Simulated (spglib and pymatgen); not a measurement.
**Re₂PbO₆: a form to analyse**

The cell below is in an arbitrary setting: basis, origin, orientation and order of atoms are not standard.

```
CELL_PARAMETERS angstrom
      5.24826    -3.03008     7.47514
    -10.49652    -6.06017     3.73757
      0.00000    -6.06017     3.73757
ATOMIC_POSITIONS crystal
  O  0.86650 0.76563 0.56148
  O  0.06517 0.29985 0.19667
  O  0.68640 0.37921 0.74962
  O  0.13034 0.10118 0.13150
  O  0.57013 0.17290 0.74694
  O  0.16286 0.46926 0.26512
  O  0.60266 0.83734 0.58420
  O  0.16286 0.76563 0.96875
  O  0.39807 0.09088 0.61461
  O  0.86650 0.17290 0.15421
  O  0.04660 0.55931 0.96608
  O  0.33493 0.84764 0.10109
  O  0.39807 0.37921 0.32628
  O  0.06517 0.83734 0.65918
  O  0.66783 0.10118 0.05652
  O  0.57013 0.46926 0.45058
  O  0.33493 0.55931 0.38942
  O  0.66783 0.63867 0.51903
  Pb 0.22310 0.14756 0.50125
  Pb 0.50990 0.79096 0.21445
  Pb 0.86650 0.46926 0.85785
  Re 0.51867 0.96926 0.55351
  Re 0.21433 0.31709 0.81436
  Re 0.86650 0.31709 0.51002
  Re 0.51867 0.62143 0.90134
  Re 0.86650 0.62143 0.20568
  Re 0.21433 0.96926 0.16219
```

### Question
What is the symmetry of this crystal? Give space group, standard cell and sites.

### Answer
Trigonal, point group -3m, Pearson symbol hR27; the primitive cell holds 27 atoms. Sites, in one of the equivalent choices of origin:

Space group R-3m, hexagonal axes (No. 166); a = 10.497 Å, b = 10.497 Å, c = 11.213 Å, α = 90.00°, β = 90.00°, γ = 120.00°

| atom | site | symmetry | x | y | z |
|---|---|---|---|---|---|
| Re | 18g | .2 | 0.3478 | 0.3478 | 0.5000 |
| Pb | 6c | 3m | 0.0000 | 0.0000 | 0.3217 |
| Pb | 3a | -3m | 0.0000 | 0.0000 | 0.0000 |
| O | 18h | .m | 0.0250 | 0.5125 | 0.1444 |
| O | 18f | .2 | 0.0000 | 0.2964 | 0.0000 |
| O | 18h | .m | 0.1922 | 0.0961 | 0.1862 |

Coordinates from mp-558655 of the Materials Project (computed, not measured). Analysis: spglib and pymatgen, 0.01 Å.
